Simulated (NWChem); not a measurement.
```
               SMILES    formula  geometry optimised at
-  ------------------  ---------  ---------------------
A  [Br][Ga]([NH2])[F]   GaNH2BrF          PBE0/def2-SVP
B               CSC=O     C2H4OS    PBE-D3(BJ)/def2-SVP
C    [GeH3][AlH][CH3]    CH7AlGe          PBE0/def2-SVP
D  O[C]([GeH2][Cl])=O  CH3ClGeO2          PBE0/def2-SVP
```

**Question.** Rank by dipole moment, lowest first, as NWChem gives it at B3LYP/aug-pcseg-1. Flexible species stand in one conformer each, which need not be the lowest.

**Answer.** D (0.64 D), C (1.21 D), B (1.64 D), A (2.82 D)
